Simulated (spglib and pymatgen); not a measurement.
```
ErAlPd
1.0
    7.06727     0.00000     0.00000
   -3.53363     6.12044     0.00000
    0.00000     0.00000     4.01900
Er Al Pd
3 3 3
Direct
  0.41638   0.00000   0.50000
  0.58362   0.58362   0.50000
  0.00000   0.41638   0.50000
  0.76305   0.00000   0.00000
  0.23695   0.23695   0.00000
  0.00000   0.76305   0.00000
  0.33333   0.66667   0.00000
  0.66667   0.33333   0.00000
  0.00000   0.00000   0.50000
```

Compute the reciprocal basis b1, b2, b3 (a_i·b_j = 2π δ_ij).

rows in 1/Å:
```
0.8891  0.5133  0.0000
0.0000  1.0266  0.0000
0.0000  0.0000  1.5634
```

Zone volume 1.427 Å⁻³.

Reduce the Γ-centred 12×12×12 Monkhorst–Pack mesh by symmetry and time reversal: how many points are left?

133 of 1728.

The structure is the DFT-relaxed one (GGA, GGA+U or r2SCAN) of Materials Project entry mp-1078545. By spglib and pymatgen, symprec 0.01 Å.
